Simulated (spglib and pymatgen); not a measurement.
Simulated powder pattern, Fe Kα, λ = 1.93735 Å (kinematic, ideal powder, no thermal factors, no anomalous dispersion; the 14 strongest lines at most, above 1 %, up to 2θ = 90°):

```tsv
2θ (°)	I/Imax (%)
8.73	4.2
33.50	97
35.43	60
38.04	100
49.56	35
59.90	70
65.35	71
70.41	11
71.56	46
73.20	15
74.98	1.6
81.36	8.2
84.66	1.8
```

Question: Pick the candidate that matches the pattern.
A. Zn3CdS4, P-43m (No. 215), a = b = c = 5.5110 Å, α = β = γ = 90.00°
B. MnZn3S4, P3m1 (No. 156), a = b = 3.8806 Å, c = 12.7325 Å, α = β = 90.00°, γ = 120.00°
C. MnCd4S5, R3m, hexagonal axes (No. 160), a = b = 4.1648 Å, c = 50.8098 Å, α = β = 90.00°, γ = 120.00°
D. MgZnS2, P-4m2 (No. 115), a = b = 3.8997 Å, c = 5.5341 Å, α = β = γ = 90.00°

Answer: B, MnZn3S4, P3m1 (No. 156), a = b = 3.8806 Å, c = 12.7325 Å, α = β = 90.00°, γ = 120.00°

Other candidates: MgZnS2, DFT-relaxed, Materials Project mp-1221929; MnCd4S5, DFT-relaxed, Materials Project mp-1221678; Zn3CdS4, DFT-relaxed, Materials Project mp-981379.

Coordinates from mp-1221534 of the Materials Project (computed, not measured). (spglib and pymatgen; tolerance 0.01 Å.)
